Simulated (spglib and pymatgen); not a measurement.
Pr3RuI3: a form to analyse

Space group P2₁/m (No. 11); a = 9.356 Å, b = 4.341 Å, c = 12.620 Å, α = γ = 90.00°, β = 93.05°

```csv
atom,site,symmetry,x,y,z
Pr,2e,m,0.3075,0.2500,0.1176
Pr,2e,m,0.1148,0.7500,0.3302
Pr,2e,m,0.9018,0.2500,0.1095
Ru,2e,m,0.1074,0.7500,0.1196
I,2e,m,0.8650,0.2500,0.3826
I,2e,m,0.3667,0.2500,0.3763
I,2e,m,0.6031,0.7500,0.1350
```

Task: Which reflections appear in the electron diffraction pattern down [101]?

Result: one of each Friedel pair, out to 0.53 1/Å (kinematic intensities, thin crystal, no double diffraction; above 0.5 % of the strongest):

```
hkl      g (1/Å)  d (Å)  I (%)
-------  -------  -----  -----
1 0 -1     0.130  7.704    6.9
2 0 -2     0.260  3.852    3.3
1 1 -1     0.264  3.782    4.2
1 -1 -1    0.264  3.782    4.2
2 1 -2     0.347  2.881    2.2
2 -1 -2    0.347  2.881    2.2
3 0 -3     0.389  2.568     15
3 1 -3     0.452  2.210    1.3
3 -1 -3    0.452  2.210    1.3
020        0.461  2.171    100
1 2 -1     0.479  2.089    1.1
1 -2 -1    0.479  2.089    1.1
4 0 -4     0.519  1.926     35
2 2 -2     0.529  1.891    1.7
2 -2 -2    0.529  1.891    1.7
```

The structure is the DFT-relaxed one (GGA, GGA+U or r2SCAN) of Materials Project entry mp-28746. By spglib and pymatgen, symprec 0.01 Å.
